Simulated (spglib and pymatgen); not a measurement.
```cif
data_Li2S8Ti4
_chemical_formula_sum 'Li2 Ti4 S8'
_space_group_name_H-M_alt 'C2/m'
_space_group_IT_number 12
_space_group_name_Hall '-C 2y'
_cell_length_a 13.67506
_cell_length_b 3.42414
_cell_length_c 5.92328
_cell_angle_alpha 90.000
_cell_angle_beta 115.139
_cell_angle_gamma 90.000
loop_
_atom_site_label
_atom_site_type_symbol
_atom_site_symmetry_multiplicity
_atom_site_Wyckoff_symbol
_atom_site_fract_x
_atom_site_fract_y
_atom_site_fract_z
_atom_site_occupancy
Li1 Li 2 d 0.00000 0.50000 0.50000 1
Ti1 Ti 4 i 0.24640 0.00000 0.24046 1
S1 S 4 i 0.36754 0.00000 0.03411 1
S2 S 4 i 0.13556 0.00000 0.47314 1
```

Q: List the strongest reflections for neutron radiation (λ = 1.5401 Å).

A: Simulated powder pattern, neutron, λ = 1.5401 Å (kinematic, ideal powder, no thermal factors, coherent scattering alone; the 30 strongest lines at most, above 1 %, up to 2θ = 90°):

| 2θ (°) | d (Å) | I/Imax (%) | hkl |
|---|---|---|---|
| 14.29 | 6.190 | 13 | (200) |
| 28.81 | 3.095 | 100 | (400) |
| 30.11 | 2.964 | 100 | (-1 1 1) |
| 30.14 | 2.962 | 47 | (-2 0 2) |
| 33.38 | 2.681 | 46 | (002) |
| 33.54 | 2.669 | 90 | (-3 1 1) |
| 43.83 | 2.063 | 8.9 | (600) |
| 53.97 | 1.697 | 24 | (511) |
| 54.36 | 1.686 | 13 | (-8 0 2) |
| 61.68 | 1.502 | 52 | (113) |
| 61.86 | 1.498 | 53 | (420) |
| 62.15 | 1.492 | 53 | (-7 1 3) |
| 62.60 | 1.482 | 27 | (-2 2 2) |
| 62.67 | 1.481 | 15 | (-4 0 4) |
| 64.51 | 1.443 | 30 | (022) |
| 64.80 | 1.437 | 14 | (-6 0 4) |
| 68.15 | 1.374 | 38 | (711) |
| 68.44 | 1.369 | 11 | (-9 1 1) |
| 68.61 | 1.366 | 19 | (-10 0 2) |
| 71.25 | 1.322 | 8.9 | (313) |
| 71.53 | 1.318 | 8.3 | (620) |
| 79.74 | 1.201 | 15 | (-8 2 2) |
| 84.44 | 1.146 | 12 | (802) |
| 84.94 | 1.140 | 24 | (-11 1 1) |
| 86.80 | 1.121 | 19 | (-1 3 1) |
| 86.87 | 1.120 | 20 | (-4 2 4) |
| 86.92 | 1.120 | 17 | (-5 1 5) |
| 88.52 | 1.103 | 21 | (-3 1 5) |
| 88.61 | 1.102 | 21 | (-3 3 1) |
| 88.79 | 1.101 | 20 | (-6 2 4) |

The structure is the DFT-relaxed one (GGA, GGA+U or r2SCAN) of Materials Project entry mp-1223278. Analysis: spglib and pymatgen, 0.01 Å.
